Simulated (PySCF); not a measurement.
Gas-phase reaction: 4 SiOCl2 ⇌ 2 SiCl4 + O2 + Si2O2

Computed with PySCF and rigid-rotor harmonic-oscillator thermochemistry at 1 bar. † marks an energy on the PBE0/def2-TZVP geometry and frequencies; other levels use their own. 6-31G* has spherical d functions here. Open shells (unrestricted): O2 (multiplicity 3); the rest are closed-shell singlets. B3LYP is the form with VWN-RPA correlation. SiOCl2, Si2O2: computed as isolated molecules; such fragments, hydroxides, amides, oligomers or adducts are transient or little studied in the gas.

```
level               ΔH°(298 K), kJ
------------------  --------------
B3LYP/6-31G*                    32
B3LYP/def2-TZVP†                 ?
HF/def2-TZVP†                    ?
M06-2X/def2-TZVP†               36
PBE/def2-TZVP†                 105
PBE0/def2-QZVP†                 60
PBE0/def2-SVP†                   ?
PBE0/def2-TZVP                   ?
ωB97M-V/def2-TZVP†              41
ωB97X-V/def2-TZVP†              33
```

Q: Some entries are withheld; supply them.

A: 
- B3LYP/def2-TZVP†, ΔH°(298 K), kJ: 96
- HF/def2-TZVP†, ΔH°(298 K), kJ: -57
- PBE0/def2-SVP†, ΔH°(298 K), kJ: -30
- PBE0/def2-TZVP, ΔH°(298 K), kJ: 51
